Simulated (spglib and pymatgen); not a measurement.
```cif
data_C2N2O2Rb2
_chemical_formula_sum 'Rb2 C2 N2 O2'
_space_group_name_H-M_alt 'P 1'
_space_group_IT_number 1
_cell_length_a 5.88685
_cell_length_b 5.88685
_cell_length_c 5.88685
_cell_angle_alpha 100.454
_cell_angle_beta 114.309
_cell_angle_gamma 114.009
loop_
_space_group_symop_operation_xyz
  'x, y, z'
loop_
_atom_site_label
_atom_site_type_symbol
_atom_site_fract_x
_atom_site_fract_y
_atom_site_fract_z
_atom_site_occupancy
Rb1 Rb 0.24804 0.24804 0.00000 1
Rb2 Rb 0.24804 0.74804 0.50000 1
C1 C 0.74913 0.00139 0.24774 1
C2 C 0.75365 0.50139 0.75226 1
N1 N 0.75113 0.13471 0.11642 1
N2 N 0.01829 0.63471 0.88358 1
O1 O 0.75059 0.86586 0.38473 1
O2 O 0.48113 0.36586 0.61527 1
```

**Question.** Reduce this cell to its standard setting and name the space group.

**Answer.** Orthorhombic, point group mm2, Pearson symbol oI16; the primitive cell holds 8 atoms. Sites, in one of the equivalent choices of origin:

Space group Ima2 (No. 46); a = 7.5322 Å, b = 6.3857 Å, c = 6.4116 Å, α = β = γ = 90.00°

| atom | site | symmetry | x | y | z |
|---|---|---|---|---|---|
| Rb | 4a | ..2 | 0.0000 | 0.0000 | 0.2480 |
| C | 4b | m.. | 0.2500 | 0.5023 | 0.2514 |
| N | 4b | m.. | 0.2500 | 0.6336 | 0.3847 |
| O | 4b | m.. | 0.2500 | 0.3653 | 0.1159 |

Structure: Materials Project mp-1219568, relaxed with DFT. Analysis: spglib and pymatgen, 0.01 Å.
